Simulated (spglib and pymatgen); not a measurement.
Simulated powder pattern, Cu Kα, λ = 1.54184 Å (kinematic, ideal powder, no thermal factors, no anomalous dispersion; the 14 strongest lines at most, above 1 %, up to 2θ = 90°):

```
2θ (°)  I/Imax (%)
------  ----------
20.33          1.2
25.79          2.7
39.12          1.0
39.68          100
41.34           22
48.41           28
65.50           21
70.87          8.3
74.26           14
84.41           20
85.49          9.8
89.80          2.2
```

Q: Which structure gives this pattern?
A) TiGa, P4/mmm (No. 123), a = b = 2.7960 Å, c = 3.9529 Å, α = β = γ = 90.00°
B) TiGa2, I4₁/amd, origin choice 1 (No. 141), a = b = 3.9032 Å, c = 24.2588 Å, α = β = γ = 90.00°
C) Ti3Ga, P6₃/mmc (No. 194), a = b = 5.6869 Å, c = 4.6189 Å, α = β = 90.00°, γ = 120.00°
D) TiGa3, I4/mmm (No. 139), a = b = 3.7609 Å, c = 8.7369 Å, α = β = γ = 90.00°

A: D, TiGa3, I4/mmm (No. 139), a = b = 3.7609 Å, c = 8.7369 Å, α = β = γ = 90.00°

Other candidates: Ti3Ga, DFT-relaxed, Materials Project mp-30672; TiGa, DFT-relaxed, Materials Project mp-2767; TiGa2, DFT-relaxed, Materials Project mp-571342.

Coordinates from mp-2731 of the Materials Project (computed, not measured). By spglib and pymatgen, symprec 0.01 Å.
